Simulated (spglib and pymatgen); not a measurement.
```
AgSnF6
1.0
    5.11721     0.00000     0.00000
    2.51529     4.52688     0.00000
    0.08217     2.63017     4.98000
Ag Sn F
1 1 6
Direct
  0.00000   0.00000   0.00000
  0.50000   0.00000   0.50000
  0.56243   0.56139   0.72121
  0.43757   0.43861   0.27879
  0.74822   0.83504   0.26004
  0.25178   0.16496   0.73996
  0.11596   0.14166   0.26436
  0.88404   0.85834   0.73564
```

Task: Compute the reciprocal basis b1, b2, b3 (a_i·b_j = 2π δ_ij).

Result: rows in 1/Å:
```
 1.2279  -0.6822   0.3401
 0.0000   1.3880  -0.7331
 0.0000   0.0000   1.2617
```

Zone volume 2.150 Å⁻³.

Task: How many irreducible k-points remain of a Γ-centred 8×8×7 mesh, with time reversal?

Result: 226 of 448.

The structure is the DFT-relaxed one (GGA, GGA+U or r2SCAN) of Materials Project entry mp-10809. (spglib and pymatgen; tolerance 0.01 Å.)
